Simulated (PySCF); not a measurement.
Precursor series W F-CH3. Isolated molecules, 0 K electronic values unless said otherwise. One relaxed conformer stands for each flexible species; it need not be the lowest.

Method: B3LYP-D3(BJ)/def2-TZVP // r2SCAN-D4/def2-SVP run with PySCF 2.14.0. B3LYP has the VWN-RPA correlation part, as in Gaussian. 

```json
[
 {"species": "0 of 6 F replaced by CH3 ([W(F)6])", "LUMO (eV)": "-5.00", "HOMO–LUMO gap (eV)": "7.47", "charge on the central atom (Mulliken) (e)": "___"},
 {"species": "1 of 6 F replaced by CH3 ([W(F)5(CH3)])", "LUMO (eV)": "___", "HOMO–LUMO gap (eV)": "5.17", "charge on the central atom (Mulliken) (e)": "1.63"},
 {"species": "2 of 6 F replaced by CH3", "LUMO (eV)": "-3.89", "HOMO–LUMO gap (eV)": "4.60", "charge on the central atom (Mulliken) (e)": "1.53"},
 {"species": "3 of 6 F replaced by CH3 ([W(F)3(CH3)3])", "LUMO (eV)": "___", "HOMO–LUMO gap (eV)": "4.54", "charge on the central atom (Mulliken) (e)": "1.45"},
 {"species": "4 of 6 F replaced by CH3 ([W(F)2(CH3)4])", "LUMO (eV)": "___", "HOMO–LUMO gap (eV)": "4.86", "charge on the central atom (Mulliken) (e)": "___"},
 {"species": "5 of 6 F replaced by CH3", "LUMO (eV)": "-2.58", "HOMO–LUMO gap (eV)": "4.66", "charge on the central atom (Mulliken) (e)": "1.23"},
 {"species": "6 of 6 F replaced by CH3 ([W(CH3)6])", "LUMO (eV)": "-2.25", "HOMO–LUMO gap (eV)": "4.55", "charge on the central atom (Mulliken) (e)": "1.14"}
]
```

Task: Fill in the missing entries.

Result: 
- 0 of 6 F replaced by CH3 ([W(F)6]), charge on the central atom (Mulliken) (e): 1.84
- 1 of 6 F replaced by CH3 ([W(F)5(CH3)]), LUMO (eV): -4.45
- 3 of 6 F replaced by CH3 ([W(F)3(CH3)3]), LUMO (eV): -3.52
- 4 of 6 F replaced by CH3 ([W(F)2(CH3)4]), LUMO (eV): -2.96
- 4 of 6 F replaced by CH3 ([W(F)2(CH3)4]), charge on the central atom (Mulliken) (e): 1.29
